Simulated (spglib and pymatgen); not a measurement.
Consider the following.

```cif
data_Fe8Nb8Si14
_chemical_formula_sum 'Nb8 Fe8 Si14'
_space_group_name_H-M_alt 'P 1'
_space_group_IT_number 1
_cell_length_a 9.24822
_cell_length_b 9.24822
_cell_length_c 9.24822
_cell_angle_alpha 94.197
_cell_angle_beta 94.197
_cell_angle_gamma 148.607
loop_
_space_group_symop_operation_xyz
  'x, y, z'
loop_
_atom_site_label
_atom_site_type_symbol
_atom_site_fract_x
_atom_site_fract_y
_atom_site_fract_z
_atom_site_occupancy
Nb1 Nb 0.13512 0.13512 0.27024 1
Nb2 Nb 0.86488 0.86488 0.72976 1
Nb3 Nb 0.13512 0.86488 0.00000 1
Nb4 Nb 0.86488 0.13512 0.00000 1
Nb5 Nb 0.50000 0.69220 0.19220 1
Nb6 Nb 0.50000 0.30780 0.80780 1
Nb7 Nb 0.69220 0.50000 0.19220 1
Nb8 Nb 0.30780 0.50000 0.80780 1
Fe1 Fe 0.39948 0.89948 0.79896 1
Fe2 Fe 0.60052 0.10052 0.20104 1
Fe3 Fe 0.89948 0.10052 0.50000 1
Fe4 Fe 0.10052 0.89948 0.50000 1
Fe5 Fe 0.10052 0.60052 0.20104 1
Fe6 Fe 0.89948 0.39948 0.79896 1
Fe7 Fe 0.60052 0.39948 0.50000 1
Fe8 Fe 0.39948 0.60052 0.50000 1
Si1 Si 0.29085 0.29085 0.58170 1
Si2 Si 0.70915 0.70915 0.41830 1
Si3 Si 0.29085 0.70915 0.00000 1
Si4 Si 0.70915 0.29085 0.00000 1
Si5 Si 0.00000 0.29709 0.29709 1
Si6 Si 0.00000 0.70291 0.70291 1
Si7 Si 0.29709 0.00000 0.29709 1
Si8 Si 0.70291 0.00000 0.70291 1
Si9 Si 0.50000 0.90572 0.40572 1
Si10 Si 0.50000 0.09428 0.59428 1
Si11 Si 0.90572 0.50000 0.40572 1
Si12 Si 0.09428 0.50000 0.59428 1
Si13 Si 0.75064 0.75064 0.00000 1
Si14 Si 0.24936 0.24936 0.00000 1
```

**Question.** What is the symmetry of this crystal? Give space group, standard cell and sites.

**Answer.** Tetragonal, point group 4/mmm, Pearson symbol tI60; the primitive cell holds 30 atoms. Sites, in one of the equivalent choices of origin:

Space group I4/mmm (No. 139); a = 12.591 Å, b = 12.591 Å, c = 5.004 Å, α = 90.00°, β = 90.00°, γ = 90.00°

```json
[
 {"atom": "Nb", "site": "8h", "symmetry": "m.2m", "x": "0.1351", "y": "0.1351", "z": "0.0000"},
 {"atom": "Nb", "site": "8j", "symmetry": "m2m.", "x": "0.0000", "y": "0.1922", "z": "0.5000"},
 {"atom": "Fe", "site": "16k", "symmetry": "..2", "x": "0.1495", "y": "0.3505", "z": "0.2500"},
 {"atom": "Si", "site": "8h", "symmetry": "m.2m", "x": "0.2909", "y": "0.2909", "z": "0.0000"},
 {"atom": "Si", "site": "8i", "symmetry": "m2m.", "x": "0.0000", "y": "0.2971", "z": "0.0000"},
 {"atom": "Si", "site": "8j", "symmetry": "m2m.", "x": "0.0943", "y": "0.5000", "z": "0.0000"},
 {"atom": "Si", "site": "4e", "symmetry": "4mm", "x": "0.0000", "y": "0.0000", "z": "0.2494"}
]
```

Coordinates from mp-1192618 of the Materials Project (computed, not measured). Worked out with spglib and pymatgen to 0.01 Å.
